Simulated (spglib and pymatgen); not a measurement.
Space group P6/mmm (No. 191); a = 5.0648 Å, b = 5.0648 Å, c = 3.5561 Å, α = 90.00°, β = 90.00°, γ = 120.00°

| atom | site | symmetry | x | y | z |
|---|---|---|---|---|---|
| La | 1a | 6/mmm | 0.0000 | 0.0000 | 0.0000 |
| Hg | 2d | -6m2 | 0.3333 | 0.6667 | 0.5000 |

Question: What layers does a cut along (110) meet, and what is the surface unit cell?

Answer: Surface mesh 3.556 Å × 8.773 Å, angle 90.0°, area 31.20 Å². The stacking repeats (up to a lateral shift) every 2.532 Å. Layers (atoms within 0.1 Å grouped), per mesh:

```csv
layer,height (Å),atoms,gap to next (Å)
1,0.00,Hg2 La,2.53
```

Coordinates from mp-11463 of the Materials Project (computed, not measured). By spglib and pymatgen, symprec 0.01 Å.
